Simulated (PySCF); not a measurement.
Gas-phase reaction: F2 + 4 SnCl3 = 3 SnCl4 + SnF2

Method: PySCF energies plus ideal-gas RRHO corrections (1 bar). † marks an energy on the PBE0/def2-TZVP geometry and frequencies. CCSD(T) freezes the core. Open shells (unrestricted): SnCl3 (multiplicity 2); the rest are closed-shell singlets. Sn: scalar-relativistic def2 core potential, no spin-orbit coupling. SnCl3: computed as isolated molecules; such fragments, hydroxides, amides, oligomers or adducts are transient or little studied in the gas. CCSD(T) isn't extrapolated to the basis-set limit. The harmonic model lacks anharmonicity and excited electronic states, which grow with temperature; levels with a mode under 35 cm⁻¹ are left out. Soft modes under 120 cm⁻¹ make the harmonic entropy rough for SnCl3, SnCl4.

ΔH° and ΔS° at 298 K: BLYP/def2-TZVP† -800 kJ, -221 J/K; CCSD(T)/def2-SVP† -915 kJ, -221 J/K; HF/def2-TZVP† -876 kJ, -221 J/K.

### Question
With the heat capacities included, give log10 K (1 bar) at 600, 1000, 1600, 1800, 2500 K from BLYP/def2-TZVP†, CCSD(T)/def2-SVP†, HF/def2-TZVP†.

### Answer
| T (K) | BLYP/def2-TZVP† | CCSD(T)/def2-SVP† | HF/def2-TZVP† |
|---|---|---|---|
| 600 | 58.1 | 68.2 | 64.8 |
| 1000 | 30.5 | 36.5 | 34.5 |
| 1600 | 15.0 | 18.8 | 17.5 |
| 1800 | 12.2 | 15.5 | 14.4 |
| 2500 | 5.9 | 8.3 | 7.5 |
